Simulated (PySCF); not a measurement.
C2H2 (SMILES [C]=C), singlet, geometry from GFN2-xTB; M06/cc-pVTZ run with PySCF.

Here is a job for PySCF.
```python
from pyscf import gto, scf, dft

mol = gto.Mole()
mol.atom = '''
    C    -0.42358987    0.04211197    0.18653528
    C     0.74588654   -0.07415368   -0.32846431
    H    -0.65829888    0.73527653    0.98225098
    H    -1.27548111   -0.54302623   -0.13067682
'''
mol.basis = 'cc-pvtz'
mol.verbose = 4
mol.build()

mf = dft.RKS(mol)
mf.xc = 'm06'
mf.grids.atom_grid = (99, 590)
mf.kernel()
mf.analyze()
```

It wrote (shortened):

```
PySCF version 2.14.0

[INPUT] verbose = 4
[INPUT] num. atoms = 4
[INPUT] num. electrons = 14
[INPUT] charge = 0
[INPUT] spin (= nelec alpha-beta = 2S) = 0
[INPUT] symmetry False subgroup None
[INPUT] Mole.unit = angstrom
[INPUT] Symbol           X                Y                Z      unit          X                Y                Z       unit  Magmom
[INPUT]  1 C     -0.423589870000   0.042111970000   0.186535280000 AA   -0.800468843440   0.079580089866   0.352500591769 Bohr   0.0
[INPUT]  2 C      0.745886540000  -0.074153680000  -0.328464310000 AA    1.409521280599  -0.140130146329  -0.620707587594 Bohr   0.0
[INPUT]  3 H     -0.658298880000   0.735276530000   0.982250980000 AA   -1.244004591308   1.389471267521   1.856185337786 Bohr   0.0
[INPUT]  4 H     -1.275481110000  -0.543026230000  -0.130676820000 AA   -2.410309974956  -1.026170853155  -0.246943400629 Bohr   0.0

nuclear repulsion = 24.0605294324508
number of shells = 30
number of NR pGTOs = 116
number of NR cGTOs = 88
basis = cc-pvtz
ecp = {}

******** <class 'pyscf.dft.rks.RKS'> ********
method = RKS
initial guess = minao
damping factor = 0
level_shift factor = 0
DIIS = <class 'pyscf.scf.diis.CDIIS'>
diis_start_cycle = 1
diis_space = 8
diis_damp = 0
SCF conv_tol = 1e-09
SCF conv_tol_grad = None
SCF max_cycles = 50
direct_scf = True
direct_scf_tol = 1e-13
XC library pyscf.dft.libxc version 7.1.2
    S. Lehtola, C. Steigemann, M. J. T. Oliveira, and M. A. L. Marques,  SoftwareX 7, 1–5 (2018)
XC functionals = m06
    Y. Zhao and D. G. Truhlar,  Theor. Chem. Acc. 120, 215 (2008)
    Y. Zhao and D. G. Truhlar,  Theor. Chem. Acc. 120, 215 (2008)
radial grids:
    Treutler-Ahlrichs [JCP 102, 346 (1995); DOI:10.1063/1.469408] (M4) radial grids

becke partition: Becke, JCP 88, 2547 (1988); DOI:10.1063/1.454033
pruning grids: <function nwchem_prune>
grids dens level: 3
symmetrized grids: False
atomic radii adjust function: <function treutler_atomic_radii_adjust>
User specified grid scheme (99, 590)
small_rho_cutoff = 0
Set gradient conv threshold to 3.16228e-05
Initial guess from minao.
tot grids = 129096
init E= -77.2942917441505
  HOMO = -0.30970721987118  LUMO = -0.148342446043088  gap/eV = 4.39096
cycle= 1 E= -77.204448878046  delta_E= 0.0898  |g|= 0.291  |ddm|= 1.37
  HOMO = -0.270551150938319  LUMO = -0.0717045306717417  gap/eV = 5.41089
cycle= 2 E= -77.2069131299394  delta_E= -0.00246  |g|= 0.284  |ddm|= 0.443
  HOMO = -0.297966553130735  LUMO = -0.0861751433445654  gap/eV = 5.76314
cycle= 3 E= -77.2247839849552  delta_E= -0.0179  |g|= 0.0638  |ddm|= 0.181
  HOMO = -0.313451143824167  LUMO = -0.0946626570200344  gap/eV = 5.95354
cycle= 4 E= -77.2257499459544  delta_E= -0.000966  |g|= 0.0279  |ddm|= 0.0562
  HOMO = -0.308923546106358  LUMO = -0.0902029153435073  gap/eV = 5.95169
cycle= 5 E= -77.2259661330373  delta_E= -0.000216  |g|= 0.00219  |ddm|= 0.0165
  HOMO = -0.309070635182574  LUMO = -0.0903647884719003  gap/eV = 5.95129
cycle= 6 E= -77.2259678175652  delta_E= -1.68e-06  |g|= 0.000296  |ddm|= 0.00266
  HOMO = -0.309075151581928  LUMO = -0.090343198331599  gap/eV = 5.95200
cycle= 7 E= -77.2259678470458  delta_E= -2.95e-08  |g|= 7.06e-05  |ddm|= 0.000341
  HOMO = -0.309091560627033  LUMO = -0.0903509160815528  gap/eV = 5.95224
cycle= 8 E= -77.2259678483074  delta_E= -1.26e-09  |g|= 1.25e-05  |ddm|= 0.000101
  HOMO = -0.309089392543481  LUMO = -0.0903495657251145  gap/eV = 5.95221
cycle= 9 E= -77.225967848345  delta_E= -3.77e-11  |g|= 8.27e-07  |ddm|= 3.57e-05
  HOMO = -0.30908941694966  LUMO = -0.0903494945613126  gap/eV = 5.95222
Extra cycle  E= -77.2259678483454  delta_E= -3.69e-13  |g|= 5.68e-07  |ddm|= 5.86e-06
converged SCF energy = -77.2259678483454
**** SCF Summaries ****
Total Energy =                         -77.225967848345391
Nuclear Repulsion Energy =              24.060529432450814
One-electron Energy =                 -150.339411265336366
Two-electron Energy =                   49.052913984540169
Two-electron Coulomb Energy =           60.447192479664174
DFT Exchange-Correlation Energy =      -11.394278495124009
HOMO-LUMO gap [eV] =                     5.952216466094149
**** MO energy ****
MO #1   energy= -10.3012794062054  occ= 2
MO #2   energy= -10.2444875847061  occ= 2
MO #3   energy= -0.800057471872551 occ= 2
MO #4   energy= -0.562355905681272 occ= 2
MO #5   energy= -0.475717527669977 occ= 2
MO #6   energy= -0.315630932049485 occ= 2
MO #7   energy= -0.30908941694966  occ= 2
MO #8   energy= -0.0903494945613126 occ= 0
MO #9   energy= 0.0142851561947968 occ= 0
MO #10  energy= 0.0458593075652143 occ= 0
MO #11  energy= 0.0853978797774584 occ= 0
MO #12  energy= 0.189248608749166  occ= 0
MO #13  energy= 0.273465609146481  occ= 0
MO #14  energy= 0.289656469217167  occ= 0
MO #15  energy= 0.320582481911591  occ= 0
 ** Mulliken pop on meta-lowdin orthogonal AOs  **
 ** Mulliken pop  **
 ** Mulliken atomic charges  **
charge of    0C =     -0.35242
charge of    1C =     -0.01283
charge of    2H =      0.18262
charge of    3H =      0.18262
Dipole moment(X, Y, Z, Debye): -2.31176,  0.22984,  1.01804
```
